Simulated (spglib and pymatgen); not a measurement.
## K2Te2Pd: one structure

Input:

```
K2Te2Pd
1.0
   -2.00659     3.97724     5.15081
    2.00659    -3.97724     5.15081
    2.00659     3.97724    -5.15081
K Te Pd
2 2 1
Direct
  0.29905   0.79905   0.50000
  0.70095   0.20095   0.50000
  0.77922   0.50000   0.27922
  0.22078   0.50000   0.72078
  0.00000   0.00000   0.00000
```

Determine the space group and list the independent atoms.

Orthorhombic, point group mmm, Pearson symbol oI10; the primitive cell holds 5 atoms. Sites, in one of the equivalent choices of origin:

Space group Immm (No. 71); a = 4.0132 Å, b = 7.9545 Å, c = 10.3016 Å, α = β = γ = 90.00°

```
atom  site  symmetry       x       y       z
----  ----  --------  ------  ------  ------
K       4j       mm2  0.0000  0.5000  0.2009
Te      4h       m2m  0.5000  0.2208  0.0000
Pd      2a       mmm  0.0000  0.0000  0.0000
```

Coordinates from mp-1206350 of the Materials Project (computed, not measured). (spglib and pymatgen; tolerance 0.01 Å.)
